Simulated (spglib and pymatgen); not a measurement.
```cif
data_O12Sb2Sc2Sr4
_chemical_formula_sum 'Sr4 Sc2 Sb2 O12'
_space_group_name_H-M_alt 'P21/c'
_space_group_IT_number 14
_space_group_name_Hall '-P 2ybc'
_cell_length_a 5.77199
_cell_length_b 5.75153
_cell_length_c 9.96357
_cell_angle_alpha 90.000
_cell_angle_beta 125.331
_cell_angle_gamma 90.000
loop_
_space_group_symop_operation_xyz
  'x, y, z'
  '-x, -y, -z'
  '-x, y+1/2, -z+1/2'
  'x, -y+1/2, z+1/2'
loop_
_atom_site_label
_atom_site_type_symbol
_atom_site_symmetry_multiplicity
_atom_site_Wyckoff_symbol
_atom_site_fract_x
_atom_site_fract_y
_atom_site_fract_z
_atom_site_occupancy
Sr1 Sr 4 e 0.24625 0.98936 0.24896 1
Sc1 Sc 2 b 0.50000 0.50000 0.50000 1
Sb1 Sb 2 c 0.00000 0.00000 0.50000 1
O1 O 4 e 0.23199 0.22724 0.47157 1
O2 O 4 e 0.80063 0.23738 0.02671 1
O3 O 4 e 0.70310 0.00502 0.25610 1
```

### Question
How many optical modes are there at Γ, of which symmetry, and which show in IR and Raman spectra?

### Answer
Point group 2/m, 20 atoms in the primitive cell, 60 modes. Γ = 12Ag + 12Bg + 18Au + 18Bu. Acoustic: Au + 2Bu. IR active: 17Au + 16Bu. Raman active: 12Ag + 12Bg. Silent: none. (Labels as in phonopy's character tables, standard setting.)

Structure: Materials Project mp-1106218, relaxed with DFT. By spglib and pymatgen, symprec 0.01 Å.
